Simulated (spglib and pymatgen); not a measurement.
**Dy₂(Ga₃Co)₃ in Cmcm**

```cif
data_Co12Dy8Ga36
_chemical_formula_sum 'Dy8 Ga36 Co12'
_space_group_name_H-M_alt 'Cmcm'
_space_group_IT_number 63
_space_group_name_Hall '-C 2c 2'
_cell_length_a 12.75160
_cell_length_b 7.38542
_cell_length_c 9.40873
_cell_angle_alpha 90.000
_cell_angle_beta 90.000
_cell_angle_gamma 90.000
loop_
_atom_site_label
_atom_site_type_symbol
_atom_site_symmetry_multiplicity
_atom_site_Wyckoff_symbol
_atom_site_fract_x
_atom_site_fract_y
_atom_site_fract_z
_atom_site_occupancy
Dy1 Dy 8 g 0.16423 0.16752 0.25000 1
Ga1 Ga 16 h 0.33301 0.33301 0.07221 1
Ga2 Ga 8 f 0.00000 0.33440 0.05744 1
Ga3 Ga 4 c 0.00000 0.12099 0.75000 1
Ga4 Ga 8 g 0.39269 0.05701 0.25000 1
Co1 Co 4 a 0.00000 0.00000 0.00000 1
Co2 Co 8 e 0.32860 0.00000 0.00000 1
```

Question: Describe the stacking of atomic layers parallel to (010) and the surface mesh of an ideal cut.

Answer: Surface mesh 9.409 Å × 12.752 Å, angle 90.0°, area 119.98 Å². The stacking repeats (up to a lateral shift) every 3.693 Å. Layers (atoms within 0.1 Å grouped), per mesh:

| layer | height (Å) | atoms | gap to next (Å) |
|---|---|---|---|
| 1 | 0.01 | Dy2 Ga6 | 0.34 |
| 2 | 0.34 | Ga | 0.47 |
| 3 | 0.82 | Ga2 | 0.42 |
| 4 | 1.24 | Co6 | 0.42 |
| 5 | 1.66 | Ga2 | 0.47 |
| 6 | 2.13 | Ga | 0.34 |
| 7 | 2.47 | Ga6 Dy2 | 1.23 |

Coordinates from mp-1193482 of the Materials Project (computed, not measured). (spglib and pymatgen; tolerance 0.01 Å.)
